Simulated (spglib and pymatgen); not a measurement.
Total pair distribution g(r) of the ideal crystal, all pairs weighted alike, broadened by a Gaussian of σ = 0.08 Å:

(r (Å), g(r)): (2.4, 0.00); (2.5, 0.10); (2.6, 1.35); (2.7, 4.00); (2.8, 2.48); (2.9, 0.32); (3.0, 0.06); (3.1, 0.80); (3.2, 2.73); (3.3, 1.97); (3.4, 0.30); (3.5, 0.03); (3.6, 0.30); (3.7, 1.04); (3.8, 1.19); (3.9, 2.88); (4.0, 3.53); (4.1, 0.95); (4.2, 0.13); (4.3, 0.78); (4.4, 1.57); (4.5, 0.67); (4.6, 0.10); (4.7, 0.50); (4.8, 1.30); (4.9, 0.76); (5.0, 0.75); (5.1, 1.84); (5.2, 1.31); (5.3, 0.45); (5.4, 0.47); (5.5, 0.41); (5.6, 0.08); (5.7, 0.02); (5.8, 0.28); (5.9, 0.91); (6.0, 0.82)

Q: Pick the candidate that matches the pair distribution.
A. ErTlS2, R-3m, hexagonal axes (No. 166), a = b = 3.9688 Å, c = 22.5230 Å, α = β = 90.00°, γ = 120.00°
B. LiErS2, R-3m, hexagonal axes (No. 166), a = b = 3.8616 Å, c = 18.3512 Å, α = β = 90.00°, γ = 120.00°
C. ErMgTl, P-62m (No. 189), a = b = 7.4499 Å, c = 4.6045 Å, α = β = 90.00°, γ = 120.00°
D. TlAgS, Pnma (No. 62), a = 8.6671 Å, b = 4.4663 Å, c = 7.3279 Å, α = β = γ = 90.00°

A: A, ErTlS2, R-3m, hexagonal axes (No. 166), a = b = 3.9688 Å, c = 22.5230 Å, α = β = 90.00°, γ = 120.00°

Other candidates: TlAgS, DFT-relaxed, Materials Project mp-1095594; LiErS2, DFT-relaxed, Materials Project mp-15791; ErMgTl, DFT-relaxed, Materials Project mp-1205770.

The structure is the DFT-relaxed one (GGA, GGA+U or r2SCAN) of Materials Project entry mp-4123. (spglib and pymatgen; tolerance 0.01 Å.)
